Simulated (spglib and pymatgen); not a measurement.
## Be2Ru in P6₃/mmc

Space group P6₃/mmc (No. 194); a = b = 4.3301 Å, c = 7.0268 Å, α = β = 90.00°, γ = 120.00°

```json
[
 {"atom": "Be", "site": "2a", "symmetry": "-3m.", "x": "0.0000", "y": "0.0000", "z": "0.0000"},
 {"atom": "Be", "site": "6h", "symmetry": "mm2", "x": "0.3385", "y": "0.1692", "z": "0.2500"},
 {"atom": "Ru", "site": "4f", "symmetry": "3m.", "x": "0.3333", "y": "0.6667", "z": "0.0617"}
]
```

In the conventional cell, repeated periodically, the Be atom at (0.3385, 0.1692, 0.2500) of the first cell is removed; no atom relaxes.

### Question
Give the symmetry of the changed crystal and its independent sites.

### Answer
Orthorhombic, point group mm2 (order 4, from 24), Pearson symbol oS22. Sites in one of the equivalent settings:

Space group Amm2 (No. 38); a = 7.027 Å, b = 4.330 Å, c = 7.500 Å, α = β = γ = 90.00°

```tsv
atom	site	symmetry	x	y	z
Be	4c	.m.	0.2500	0.0000	0.0000
Be	4e	m..	0.5000	0.2461	0.4154
Be	4d	m..	0.0000	0.2539	0.0846
Be	2a	mm2	0.0000	0.0000	0.8308
Ru	4c	.m.	0.3117	0.0000	0.6667
Ru	4c	.m.	0.1883	0.0000	0.3333
```

The structure is the DFT-relaxed one (GGA, GGA+U or r2SCAN) of Materials Project entry mp-1103315. Worked out with spglib and pymatgen to 0.01 Å.
